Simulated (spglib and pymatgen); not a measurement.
Simulated powder pattern, Co Kα, λ = 1.79026 Å (kinematic, ideal powder, no thermal factors, no anomalous dispersion; the 14 strongest lines at most, above 1 %, up to 2θ = 90°):

```json
[
 {"2θ (°)": "14.62", "I/Imax (%)": "30"},
 {"2θ (°)": "22.43", "I/Imax (%)": "17"},
 {"2θ (°)": "28.88", "I/Imax (%)": "24"},
 {"2θ (°)": "29.60", "I/Imax (%)": "16"},
 {"2θ (°)": "30.15", "I/Imax (%)": "85"},
 {"2θ (°)": "33.34", "I/Imax (%)": "100"},
 {"2θ (°)": "35.41", "I/Imax (%)": "25"},
 {"2θ (°)": "36.81", "I/Imax (%)": "19"},
 {"2θ (°)": "38.15", "I/Imax (%)": "31"},
 {"2θ (°)": "38.97", "I/Imax (%)": "29"},
 {"2θ (°)": "48.06", "I/Imax (%)": "15"},
 {"2θ (°)": "49.22", "I/Imax (%)": "17"},
 {"2θ (°)": "52.61", "I/Imax (%)": "16"},
 {"2θ (°)": "58.35", "I/Imax (%)": "23"}
]
```

Question: To which candidate does the pattern belong?
(A) SrTi4(PO4)6, R-3, hexagonal axes (No. 148), a = b = 8.4799 Å, c = 22.7759 Å, α = β = 90.00°, γ = 120.00°
(B) SrFe3P3O13, P2₁/m (No. 11), a = 7.7024 Å, b = 6.4341 Å, c = 10.4758 Å, α = γ = 90.00°, β = 99.56°
(C) SrMn3(PO4)3, Imma (No. 74), a = 10.4401 Å, b = 14.0677 Å, c = 6.7082 Å, α = β = γ = 90.00°
(D) Sr2Fe(PO4)3, C2/c (No. 15), a = 11.2568 Å, b = 11.8051 Å, c = 9.0798 Å, α = γ = 90.00°, β = 125.91°

Answer: D, Sr2Fe(PO4)3, C2/c (No. 15), a = 11.2568 Å, b = 11.8051 Å, c = 9.0798 Å, α = γ = 90.00°, β = 125.91°

Other candidates: SrFe3P3O13, DFT-relaxed, Materials Project mp-557942; SrTi4(PO4)6, DFT-relaxed, Materials Project mp-17298; SrMn3(PO4)3, DFT-relaxed, Materials Project mp-1201132.

The structure is the DFT-relaxed one (GGA, GGA+U or r2SCAN) of Materials Project entry mp-1203060. By spglib and pymatgen, symprec 0.01 Å.
